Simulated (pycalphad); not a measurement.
Computed with pycalphad from the COST 507 light-alloy database (1999), at 1 atm. These are 1990s assessments: newer ones move some temperatures and phases. Phase fractions are per mole of atoms.

Compare equilibrium and Scheil-Gulliver solidification of Al-0.4859Zn-32.94Sn (wt.%).

Both start at the liquidus, 614 °C. In full equilibrium the last liquid goes at 227 °C (range 387 K), and at 227 °C the alloy holds fcc + bct (Sn). With no diffusion in the solid (Scheil-Gulliver, steps of 2 K) the liquid lasts to an invariant point at 197 °C (range 417 K), where the last 0.01 of it freezes; the solid then holds fcc 0.90, bct (Sn) 0.10, hcp (Zn) under 0.01.

```csv
"last step ahead of the change, T (°C)",liquid left there,liquid composition there (wt.%),solids forming below it
614,1.00,"0.49 Zn, 32.9 Sn",fcc
227,0.10,"0.77 Zn, 98.8 Sn",bct (Sn) + fcc
197,0.01,"7.9 Zn, 91.8 Sn",bct (Sn) + fcc + hcp (Zn)
```
Solids once formed stay as they are in this model, so peritectic reactions do not proceed; the changes are located to one step.
